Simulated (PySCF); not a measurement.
Gas-phase reaction: 4 GaH + 3 C2H6 + 2 C3H7 (n-propyl) ⇌ 4 Ga(CH3)3

Computed with PySCF and rigid-rotor harmonic-oscillator thermochemistry at 1 bar. † marks an energy on the PBE0/def2-TZVP geometry and frequencies; other levels use their own. MP2 freezes the core. Open shells (unrestricted): C3H7 (n-propyl) (multiplicity 2); the rest are closed-shell singlets. Ga: all electrons, no relativistic terms. No R ln 2 is added for the mirror-image form of C3H7 (n-propyl). Methyl groups turn as free rotors in Ga(CH3)3. GaH: computed as isolated molecules; such fragments, hydroxides, amides, oligomers or adducts are transient or little studied in the gas. MP2 isn't extrapolated to the basis-set limit; its ΔH°(298 K) is -894.8 kJ in def2-SVP and -1042.5 kJ in def2-TZVPP. The harmonic model lacks anharmonicity and excited electronic states, which grow with temperature; levels with a mode under 35 cm⁻¹ are left out. Internal rotation in C2H6, C3H7 (n-propyl) is treated as a harmonic vibration of one conformer, which makes the entropy rough.

ΔH° and ΔS° at 298 K: M06-2X/def2-TZVP† -899 kJ, -634 J/K; MP2/def2-SVP† -895 kJ, -634 J/K; MP2/def2-TZVPP† -1042 kJ, -634 J/K; PBE/def2-SVP -796 kJ, -625 J/K.

Q: With the heat capacities included, give log10 K (1 bar) at 500, 1000, 1200, 1400, 2500 K from M06-2X/def2-TZVP†, MP2/def2-SVP†, MP2/def2-TZVPP†, PBE/def2-SVP.

A: 
| T (K) | M06-2X/def2-TZVP† | MP2/def2-SVP† | MP2/def2-TZVPP† | PBE/def2-SVP |
|---|---|---|---|---|
| 500 | 61.0 | 60.6 | 76.0 | 50.7 |
| 1000 | 14.7 | 14.5 | 22.2 | 9.7 |
| 1200 | 7.0 | 6.8 | 13.3 | 3.0 |
| 1400 | 1.6 | 1.4 | 6.9 | -1.8 |
| 2500 | -12.7 | -12.8 | -9.7 | -14.4 |
